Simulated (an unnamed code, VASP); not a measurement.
# Cross-check of FeSi2 (Linzhiite) between VASP and the unnamed code, part 2 of 3

One calculation is typed for both programs; each brings its own data sets and cutoff. How far apart do they land? The cell is taken from a series of VASP runs on this material, whose earlier steps may have relaxed, scaled or displaced it; both programs get it as it stands.

VASP 6.6.1 and the unnamed code.

So far: The starting structure; VASP: single point, PBEsol, DFT+U.

### Step 3. The unnamed code: single point, PBEsol, DFT+U

Level of this step: the unnamed code beside VASP: Kohn-Sham DFT, plane waves, PBEsol, DFT+U (unnamed code).

The unnamed code runs on its default PAW (the set named soft_2) files.

The same cell, functional, mesh and smearing now go to the unnamed code, which takes its cutoff from its data sets.

input.yaml

```yaml
crystal:
  lattice:
    - [2.6583888386, 0.0, 0.0]
    - [0.0, 2.6583888386, 0.0]
    - [0.0, 0.0, 5.0936882666]
  atoms:
    - { symbol: Fe, position: [0.0, 0.0, 0.0], spin: 3.0 }
    - { symbol: Si, position: [0.5, 0.5, 0.2706658671] }
    - { symbol: Si, position: [0.5, 0.5, 0.7293341329] }
hamiltonian:
  xc: pbesol
  pseudopotentials: { kind: paw }
  hubbard: { sites: [{ species: Fe, l: d, u_eff: 3.0 }] }
magnetization:
  spin_polarized: true
kpoints:
  mp_grid: { grid: [8, 8, 5] }
scf:
  occupations: { method: gaussian, width: 0.05 }
  n_extra_bands: 7
output:
  forces: true
  stress: true
  eigenvalues: true
```

Launch:

```
> dft run input.yaml --threads 2 --pin off --max-ram 4608MiB --backend cpu --events-out ev --progress --plain --runs-dir out
```

Numbers of over 12 decimals in the logs are rounded to 6 here.

Log:

```text
Fe: projections on atomic orbitals take those of the free atom [Ne] 3s2 3p6 3d6 4s2, of charge +0.00 (hamiltonian.pseudopotentials.projection_atoms); the dataset's partial waves leave at most 1.1e-6 of an orbital's norm unspanned inside its sphere
Si: projections on atomic orbitals take those of the free atom [Ne] 3s2 3p2, of charge +0.00 (hamiltonian.pseudopotentials.projection_atoms); the dataset's partial waves leave at most 6.1e-8 of an orbital's norm unspanned inside its sphere
scf.n_extra_bands = 7 over 12 filled bands (N_el = 24.0): the run solves 19 bands
Engine: dft, aarch64-unknown-linux-gnu
Pseudopotentials: kind: paw
Pseudopotential: Fe, paw, valence charge 16, recommended cutoff 420 eV (normal), Fe.paw
Pseudopotential: Si, paw, valence charge 4, recommended cutoff 420 eV (normal), Si.paw
Functional definition: PBEsol
  exchange = pbesol_x
  correlation = pbesol_c
Crystal: 3 atoms, lattice volume = 35.997 Å³
Basis set: ecut = 420 eV, 701 PW (Γ), exchange–correlation on 36×36×72 points (8 copies of the dense FFT grid, shifted against one another)
Bands: 19, of which v1, the nominal top of the filled ones, is band 12 counted from 1 (11 counted from 0)
Symmetry: 16 space group operations
Space group: P4/mmm (ITA 123), of the structure as read, at distance tolerance 3.3e-5 Å
Magnetic group: BNS 123.339 (UNI 999), of the structure as read, at distance tolerance 3.3e-5 Å
k-points: 45 of 320
Non-local potential: Fe, projectors of the file, l = 0: 3, l = 1: 2, l = 2: 3, l = 3: 1
Non-local potential: Si, projectors of the file, l = 0: 2, l = 1: 2, l = 2: 2
PAW form: soft (Blöchl's): semilocal exchange-correlation on the pseudo side does not see the compensation charge
PAW frozen core: Fe, regenerated for the run's functional, and the local potential with it (the file was generated under x = pbe(κ = 0.804, μ = 0.219515), c = pbe(β = 0.066725))
PAW frozen core: Si, regenerated for the run's functional, and the local potential with it (the file was generated under x = pbe(κ = 0.804, μ = 0.219515), c = pbe(β = 0.066725))
PAW one-centre angular grid: Fe, 590 points (default); XC on 64 Gauss nodes
PAW one-centre angular grid: Si, 110 points (default); XC on 64 Gauss nodes
Initial density: superposition of atomic densities (chi_scale 0.1, normalization cell)
Starting moments: Σ|m| = 3 μB on 1 of 3 sites
Initial wavefunctions: pseudopotential atomic-orbital guess
Functional: x = pbesol(κ = 0.804, μ = 0.123457), c = pbesol(β = 0.046)
SCF iter   1: F=—  HF=-5690.481268 eV  |F-HF|=—  |Δ(HF+E_count)|=         —  Δρ=1.16e-1 (↑5.18e-2 ↓1.16e-1)  dr2=7.50e0  dr2_m=2.01e0  M=1.252 μB ∫|m|=1.811 μB  β_m=0.30  ethr=3.10e-3  ⟨swp⟩=6.0  Hψ=8755  notcnv=0
preconditioner: auto → none  [metal: Δε(μ)=0.049 eV  Ē_g=10.708 eV  σ=0.050 eV  W_gap=0.48  n_scr=8 (ndim 8)  ℏωp=24.8 eV  f_vac=0.000  D(μ)=1.91/eV (n_scr^D=16)  sad-step TF]
SCF iter   2: F=—  HF=-5690.366618 eV  |F-HF|=—  |Δ(HF+E_count)|=   1.15e-1  Δρ=6.72e-2 (↑6.72e-2 ↓4.63e-2)  dr2=1.99e0  dr2_m=8.34e-1  M=1.391 μB ∫|m|=1.893 μB  β_m=0.30  ethr=3.10e-3  ⟨swp⟩=2.7  Hψ=3518  notcnv=0  defer=167
SCF iter   3: F=—  HF=-5690.025990 eV  |F-HF|=—  |Δ(HF+E_count)|=   3.41e-1  Δρ=4.04e-2 (↑4.04e-2 ↓3.60e-2)  dr2=2.33e-1  dr2_m=4.32e-1  M=1.383 μB ∫|m|=1.875 μB  β_m=0.30  ethr=3.10e-3  ⟨swp⟩=2.6  Hψ=2936  notcnv=0  defer=164
SCF iter   4: F=—  HF=-5690.078174 eV  |F-HF|=—  |Δ(HF+E_count)|=   5.22e-2  Δρ=2.89e-2 (↑2.89e-2 ↓2.80e-2)  dr2=3.43e-2  dr2_m=2.55e-1  M=1.362 μB ∫|m|=1.838 μB  β_m=0.30  ethr=9.73e-4  ⟨swp⟩=2.3  Hψ=2722  notcnv=0  defer=163
SCF iter   5: F=—  HF=-5690.134927 eV  |F-HF|=—  |Δ(HF+E_count)|=   5.68e-2  Δρ=2.33e-2 (↑2.33e-2 ↓2.32e-2)  dr2=6.12e-4  dr2_m=1.78e-1  M=1.318 μB ∫|m|=1.780 μB  β_m=0.30  ethr=1.43e-4  ⟨swp⟩=2.0  Hψ=2917  notcnv=0  defer=164
SCF iter   6: F=—  HF=-5690.176391 eV  |F-HF|=—  |Δ(HF+E_count)|=   4.15e-2  Δρ=2.25e-2 (↑1.99e-2 ↓2.25e-2)  dr2=4.35e-3  dr2_m=1.49e-1  M=1.255 μB ∫|m|=1.709 μB  β_m=0.30  ethr=2.55e-6  ⟨swp⟩=2.2  Hψ=2924  notcnv=0  defer=164
SCF iter   7: F=—  HF=-5690.207218 eV  |F-HF|=—  |Δ(HF+E_count)|=   3.08e-2  Δρ=1.96e-2 (↑1.96e-2 ↓1.73e-2)  dr2=3.97e-3  dr2_m=1.12e-1  M=1.215 μB ∫|m|=1.663 μB  β_m=0.30  ethr=2.55e-6  ⟨swp⟩=2.5  Hψ=3130  notcnv=0  defer=163
SCF iter   8: F=—  HF=-5690.231994 eV  |F-HF|=—  |Δ(HF+E_count)|=   2.48e-2  Δρ=2.03e-2 (↑1.54e-2 ↓2.03e-2)  dr2=1.36e-2  dr2_m=1.04e-1  M=1.158 μB ∫|m|=1.589 μB  β_m=0.30  ethr=2.55e-6  ⟨swp⟩=2.5  Hψ=2890  notcnv=0  defer=163
SCF iter   9: F=—  HF=-5690.253399 eV  |F-HF|=—  |Δ(HF+E_count)|=   2.14e-2  Δρ=1.96e-2 (↑1.27e-2 ↓1.96e-2)  dr2=2.68e-2  dr2_m=8.46e-2  M=1.114 μB ∫|m|=1.534 μB  β_m=0.30  ethr=2.55e-6  ⟨swp⟩=2.6  Hψ=2714  notcnv=0  defer=163
SCF iter  10: F=—  HF=-5690.268646 eV  |F-HF|=—  |Δ(HF+E_count)|=   1.52e-2  Δρ=1.95e-2 (↑1.18e-2 ↓1.95e-2)  dr2=3.39e-2  dr2_m=7.83e-2  M=1.057 μB ∫|m|=1.474 μB  β_m=0.30  ethr=2.55e-6  ⟨swp⟩=2.2  Hψ=2467  notcnv=0  defer=163
[...]
spin-set hold released at iteration 10 (site moments contracting): the magnetisation degrees of freedom join the quasi-Newton model from the next iteration; the mixer history was flushed
[...]
SCF 1 converged in 61 iterations: F = -5690.505035 eV  dr2 = 1.14e-9
  greatest PAW one-centre occupation: 1.002 electrons in one spin orbital (limit 2), on the Fe atom at site 0 (counted from 0), in its partial waves of l = 1
Symmetry: 1 space group operations
k-points: 162 of 320 (time reversal used)
[...]
preconditioner: auto → none  [metal: Δε(μ)=0.019 eV  Ē_g=10.717 eV  σ=0.050 eV  W_gap=0.21  n_scr=8 (ndim 8)  ℏωp=24.8 eV  f_vac=0.000  D(μ)=2.25/eV (n_scr^D=20)  sad-step TF]
[...]
Mixer restart at iter 51: flushing history
SCF iter  52: F=—  HF=-5690.512712 eV  |F-HF|=—  |Δ(HF+E_count)|=   2.95e-2  Δρ=6.26e-3 (↑2.39e-3 ↓6.26e-3)  dr2=3.65e-2  dr2_m=1.63e-3  M=0.206 μB ∫|m|=0.331 μB  β_m=0.95  ethr=9.35e-6  ⟨swp⟩=2.8  Hψ=14080  notcnv=0  defer=596
SCF iter  53: F=—  HF=-5690.545139 eV  |F-HF|=—  |Δ(HF+E_count)|=   3.24e-2  Δρ=1.34e-2 (↑1.34e-2 ↓8.67e-3)  dr2=2.13e-1  dr2_m=2.58e-3  M=0.193 μB ∫|m|=0.297 μB  β_m=0.62  ethr=9.35e-6  ⟨swp⟩=3.3  Hψ=16518  notcnv=0  defer=593  recentre
SCF iter  54: F=—  HF=-5690.505164 eV  |F-HF|=—  |Δ(HF+E_count)|=   4.00e-2  Δρ=1.30e-3 (↑1.04e-3 ↓1.30e-3)  dr2=3.25e-4  dr2_m=3.89e-4  M=0.201 μB ∫|m|=0.303 μB  β_m=0.55  ethr=9.35e-6  ⟨swp⟩=3.0  Hψ=15250  notcnv=0  defer=593
SCF iter  55: F=—  HF=-5690.505004 eV  |F-HF|=—  |Δ(HF+E_count)|=   1.59e-4  Δρ=7.48e-4 (↑7.48e-4 ↓3.64e-4)  dr2=5.93e-5  dr2_m=9.85e-5  M=0.201 μB ∫|m|=0.299 μB  β_m=0.78  ethr=1.35e-6  ⟨swp⟩=2.3  Hψ=9978  notcnv=0  defer=593
SCF iter  56: F=—  HF=-5690.505040 eV  |F-HF|=—  |Δ(HF+E_count)|=   3.53e-5  Δρ=1.30e-4 (↑1.15e-4 ↓1.30e-4)  dr2=6.29e-5  dr2_m=1.02e-6  M=0.201 μB ∫|m|=0.294 μB  β_m=0.71  ethr=2.47e-7  ⟨swp⟩=2.1  Hψ=9394  notcnv=0  defer=593
SCF iter  57: F=—  HF=-5690.505046 eV  |F-HF|=—  |Δ(HF+E_count)|=   6.09e-6  Δρ=1.57e-4 (↑1.57e-4 ↓8.00e-5)  dr2=4.50e-5  dr2_m=2.07e-6  M=0.201 μB ∫|m|=0.294 μB  β_m=0.49  ethr=2.47e-7  ⟨swp⟩=2.0  Hψ=8044  notcnv=0  defer=593
SCF iter  58: F=—  HF=-5690.505033 eV  |F-HF|=—  |Δ(HF+E_count)|=   1.32e-5  Δρ=4.58e-5 (↑4.58e-5 ↓3.61e-5)  dr2=5.40e-7  dr2_m=3.96e-7  M=0.201 μB ∫|m|=0.294 μB  β_m=0.75  ethr=1.87e-7  ⟨swp⟩=2.2  Hψ=7643  notcnv=0  defer=593
SCF iter  59: F=—  HF=-5690.505034 eV  |F-HF|=—  |Δ(HF+E_count)|=   1.17e-6  Δρ=2.04e-5 (↑2.04e-5 ↓1.33e-5)  dr2=4.39e-7  dr2_m=4.74e-9  M=0.201 μB ∫|m|=0.294 μB  β_m=0.87  ethr=2.25e-9  ⟨swp⟩=2.2  Hψ=8675  notcnv=0  defer=593
SCF iter  60: F=—  HF=-5690.505034 eV  |F-HF|=—  |Δ(HF+E_count)|=   7.14e-7  Δρ=1.05e-5 (↑1.05e-5 ↓7.25e-6)  dr2=1.16e-7  dr2_m=1.48e-9  M=0.201 μB ∫|m|=0.294 μB  β_m=0.94  ethr=1.83e-9  ⟨swp⟩=2.5  Hψ=8966  notcnv=0  defer=593
an SCF from ferromagnetic starting moments (3.00, 0.00, 0.00 Bohr magnetons, atom by atom) was given up at its iteration 60, 0.00 meV above the state that the run had reached, since by an estimate from its pace it could not come under that state, or it stood over it at the last iteration that such an SCF is given: that state stands; the SCF set out from the atoms and, under a Hubbard term, can stand on another fillin [...]
SCF converged after 61 iterations
Magnetization: -0.2012 μB (11.8994 up, 12.1006 down)
Absolute magnetization: 0.2943 μB (∫|ρ↑−ρ↓|, with the PAW one-centre terms)
Spin contamination: 0.0073 ħ² per cell (⟨S²⟩ above its minimum at these occupations)
Per-site moments (μB) at R_I (Å): [(-0.225423, 0.961602), (0.00949296, 0.961602), (0.00949296, 0.961602)]
Free energy (F): -5690.505035 eV
Harris-Foulkes:  -5690.505035 eV  (|F-HF|=9.25e-10)
Internal energy: -5690.504664 eV  (E = F + TS)
E sigma→0 (E₀):  -5690.504849 eV
Entropy (-TS):   -0.000370 eV (-0.123 meV/atom)
Fermi energy:    14.622461 eV
--- Per-component energies (eV) ---
  E_band       = -213.894312
  E_kinetic    = 451.218676
  E_local      = -3512.445337  (includes V_loc(G=0)·N_el)
  E_nonlocal   = 265.461263
  E_hartree    = 1571.536258
  E_xc         = -233.416849
  E_vxc        = -254.338851  (∫ρ·V_xc dr)
  E_hubbard    = 2.788716  (on-site DFT+U / exact-exchange correction)
  E_vhub       = -5.396732  (the Hubbard potential's part of the band-sum identity)
  E_paw        = -2332.031580  (= ΣΔE_a)
  E_vpaw       = -301.469154  (= ΣTr[D̂ρ^β])
  E_aug_tail   = 0.000871  (compensation charges beyond the density's cutoff)
  E_ewald      = -1903.859004
  E_core_change = 0.242323  (= ΣΔE_core)
  E_smearing   = -0.000370  (= −TS)
  E_closure    = 0.000000  (closes the sum)
  Σ components = -5690.505035   (vs F -5690.505035, Δ=0.00e0)
--- Forces (eV/Å), atoms counted from 1 ---
  atom   1  Fe    -0.00000000     0.00000000     0.00000000
  atom   2  Si     0.00000000     0.00000000     0.12666968
  atom   3  Si     0.00000000     0.00000000    -0.12666968
  max |Σ_I F_I| component: 1.04e-17 eV/Å
--- Stress (GPa, compression-positive) ---
        2.438208       0.000000       0.000000
        0.000000       2.438208       0.000000
        0.000000       0.000000       1.463503
  P = ⅓ Tr σ = 2.1133 GPa (21.133 kbar)
--- Band table (eV; the first three rows and the last of 90) ---
  k-point 0 ↑: bands = [... 8 lower, 12.8478, 12.9241, 12.9241, 13.5557, 19.3973, 19.3973, 21.1715, 21.9544, ... 3 higher]
  k-point 1 ↑: bands = [... 8 lower, 12.7549, 12.9089, 12.9089, 13.5559, 19.3809, 19.6542, 19.6542, 21.4894, ... 3 higher]
  k-point 2 ↑: bands = [... 8 lower, 12.3904, 12.8848, 12.8848, 13.5561, 17.5898, 20.3252, 20.3252, 21.0677, ... 3 higher]
  k-point 44 ↓: bands = [... 8 lower, 11.2621, 11.2621, 12.3876, 14.6995, 15.0056, 15.0056, 15.9010, 17.2904, ... 3 higher]
Occupation matrices written to <dir>
```

The job ended after 62 s (2 threads of Arm Neoverse V2, shared host; peak memory 0.5 GiB; 2 min of CPU time).

The run ends at a pressure of 2.11 GPa, with forces up to 0.13 eV/Å.

### Step 4. Side by side

Known differences besides the potentials themselves: U acts on the PAW sphere in VASP and on atomic orbitals in the unnamed code, so only states and trends compare; the data sets hold 24 valence electrons in the unnamed code (default PAW (the set named soft_2) files) and 16 in VASP; the cutoff is 420 eV in the unnamed code and 400 eV in VASP; the unnamed code makes its cores anew for this functional, VASP keeps those of its PBE data sets; site moments are counted in spheres of each program's own size. Total energies have different zeros and are not compared.

Both answers:

```tsv
quantity	unnamed code	VASP	difference
pressure (GPa)	2.11	0.00	+2.11
pressure without the unnamed code's Pulay correction (GPa)	2.04	0.00	+2.04
total moment (μB)	0.20	0.20	0.00
moment on Fe1 (μB)	0.23	0.22	0.00
```

At this near-relaxed geometry the largest component of a force difference is 124 meV/Å. Without spin-orbit coupling the overall direction of the spins is arbitrary; the signs of the unnamed code's moments are turned here to match VASP's. The unnamed code's pressure holds a Pulay correction of 0.07 GPa; VASP's holds none.

(Part 2 of 3 ends here.)

[Lines on the potential files, build, host, timing and source positions are cut from VASP's logs without a mark.]

[Logs are printed without paths, hosts, clocks, repeated set-up lines and the standing remarks that a program may print on its own settings, such as how far it seeks lower states.]

[Hosts, paths, dates, database ids (printed as entryN), source tags and the programs' standing remarks are cut or masked in the printed files.]
